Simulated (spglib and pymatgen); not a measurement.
```cif
data_F8Fe2Li2
_chemical_formula_sum 'Li2 Fe2 F8'
_space_group_name_H-M_alt 'P2/c'
_space_group_IT_number 13
_space_group_name_Hall '-P 2yc'
_cell_length_a 4.58986
_cell_length_b 5.53650
_cell_length_c 4.94911
_cell_angle_alpha 90.000
_cell_angle_beta 90.899
_cell_angle_gamma 90.000
loop_
_space_group_symop_operation_xyz
  'x, y, z'
  '-x, -y, -z'
  '-x, y, -z+1/2'
  'x, -y, z+1/2'
loop_
_atom_site_label
_atom_site_type_symbol
_atom_site_symmetry_multiplicity
_atom_site_Wyckoff_symbol
_atom_site_fract_x
_atom_site_fract_y
_atom_site_fract_z
_atom_site_occupancy
Li1 Li 2 f 0.50000 0.35354 0.25000 1
Fe1 Fe 2 e 0.00000 0.17145 0.75000 1
F1 F 4 g 0.22465 0.11044 0.42260 1
F2 F 4 g 0.26328 0.61866 0.41434 1
```

**Question.** How many optical modes are there at Γ, of which symmetry, and which show in IR and Raman spectra?

**Answer.** Point group 2/m, 12 atoms in the primitive cell, 36 modes. Γ = 8Ag + 10Bg + 8Au + 10Bu. Acoustic: Au + 2Bu. IR active: 7Au + 8Bu. Raman active: 8Ag + 10Bg. Silent: none. (Labels as in phonopy's character tables, standard setting.)

**Question.** Which tensor components does the point group allow?

**Answer.** 
* **Point group**: 2/m
* **Centre of inversion**: yes
* **Chiral (Sohncke) group**: no
* **Spontaneous polarisation**: forbidden
* **Dielectric tensor**: 4 independent; non-zero ε11, ε22, ε33, ε13
* **Piezoelectric tensor**: all zero
* **Elastic tensor**: 13 independent; non-zero C11, C12, C13, C15, C22, C23, C25, C33, C35, C44, C46, C55, C66

(Cartesian frame: b along y, a along x; Voigt indices.)

Structure: Materials Project mp-755554, relaxed with DFT. By spglib and pymatgen, symprec 0.01 Å.
